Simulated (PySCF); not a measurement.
C₃H₃BrF₂, SMILES C/C(F)=C(\F)Br.

Geometry: PBE-D3(BJ)/def2-SVP.

These are PySCF with PBE-D3(BJ)/def2-SVP values and carry that method's errors.

Frequencies are harmonic and unscaled.

| mode | ν (cm⁻¹) | IR (km/mol) | moving atoms (share of kinetic energy) |
|---|---|---|---|
| 1 | 134 | 2.9 | F 37 %, C 37 %, H 19 % |
| 2 | 163 | 1.6 | F 55 %, Br 23 %, C 17 % |
| 3 | 168 | 0.1 | H 97 % |
| 4 | 305 | 2.3 | F 40 %, C 35 %, H 20 % |
| 5 | 336 | 0.6 | F 54 %, Br 33 %, C 10 % |
| 6 | 348 | 0.0 | C 66 %, F 28 % |
| 7 | 473 | 11.6 | C 49 %, F 37 %, H 11 % |
| 8 | 507 | 0.0 | C 85 %, H 11 % |
| 9 | 610 | 9.8 | F 65 %, C 24 % |
| 10 | 904 | 22.4 | C 52 %, H 27 %, F 20 % |
| 11 | 1002 | 73.7 | C 53 %, H 44 % |
| 12 | 1003 | 2.3 | H 65 %, C 34 % |
| 13 | 1187 | 200.1 | C 65 %, F 29 % |
| 14 | 1268 | 66.1 | C 60 %, H 27 %, F 13 % |
| 15 | 1353 | 12.9 | H 53 %, C 45 % |
| 16 | 1392 | 9.4 | H 97 % |
| 17 | 1398 | 2.2 | H 94 % |
| 18 | 1727 | 0.3 | C 96 % |
| 19 | 2970 | 16.8 | H 97 % |
| 20 | 3042 | 4.7 | H 91 %, C 9 % |
| 21 | 3107 | 1.1 | H 91 %, C 9 % |
